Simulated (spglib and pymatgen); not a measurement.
```
CELL_PARAMETERS angstrom
      3.20968     0.00000     0.00000
      0.00000     3.20968     0.00000
      0.00000     0.00000     3.20968
ATOMIC_POSITIONS crystal
  In 0.00000 0.00000 0.00000
  Rh 0.50000 0.50000 0.50000
```

Task: Compute the reciprocal basis b1, b2, b3 (a_i·b_j = 2π δ_ij).

Result: rows in 1/Å:
```
1.9576  0.0000  0.0000
0.0000  1.9576  0.0000
0.0000  0.0000  1.9576
```

Zone volume 7.502 Å⁻³.

Task: How many irreducible k-points remain of a Γ-centred 7×7×7 mesh, with time reversal?

Result: 20 of 343.

Structure: Materials Project mp-899, relaxed with DFT. Worked out with spglib and pymatgen to 0.01 Å.
